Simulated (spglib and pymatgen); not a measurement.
## Ba₂DySbO₆ structure problem

```yaml
crystal:
  lattice:
    - [0.00000, 4.26180, 4.26180]
    - [4.26180, 0.00000, 4.26180]
    - [4.26180, 4.26180, 0.00000]
  atoms:
    - { symbol: Ba, position: [0.25000, 0.25000, 0.25000] }
    - { symbol: Ba, position: [0.75000, 0.75000, 0.75000] }
    - { symbol: Dy, position: [0.00000, 0.00000, 0.00000] }
    - { symbol: Sb, position: [0.50000, 0.50000, 0.50000] }
    - { symbol: O, position: [0.73686, 0.73686, 0.26314] }
    - { symbol: O, position: [0.26314, 0.26314, 0.73686] }
    - { symbol: O, position: [0.26314, 0.73686, 0.73686] }
    - { symbol: O, position: [0.73686, 0.26314, 0.26314] }
    - { symbol: O, position: [0.73686, 0.26314, 0.73686] }
    - { symbol: O, position: [0.26314, 0.73686, 0.26314] }
```

Q: Compute the reciprocal basis b1, b2, b3 (a_i·b_j = 2π δ_ij).

A: rows in 1/Å:
```
-0.7372   0.7372   0.7372
 0.7372  -0.7372   0.7372
 0.7372   0.7372  -0.7372
```

Zone volume 1.602 Å⁻³.

Q: Reduce the Γ-centred 8×8×8 Monkhorst–Pack mesh by symmetry and time reversal: how many points are left?

A: 29 of 512.

Q: Give a standard band path and its points in this reciprocal basis.

A: One answer among several that fit: the path of Hinuma et al. (seekpath, lattice type cF2): Γ–X, X–U, K–Γ, Γ–L, L–W, W–X.

```tsv
point	k1	k2	k3
Γ	0.0000	0.0000	0.0000
X	0.5000	0.0000	0.5000
U	0.6250	0.2500	0.6250
K	0.3750	0.3750	0.7500
L	0.5000	0.5000	0.5000
W	0.5000	0.2500	0.7500
```

Coordinates from mp-6192 of the Materials Project (computed, not measured). By spglib and pymatgen, symprec 0.01 Å.
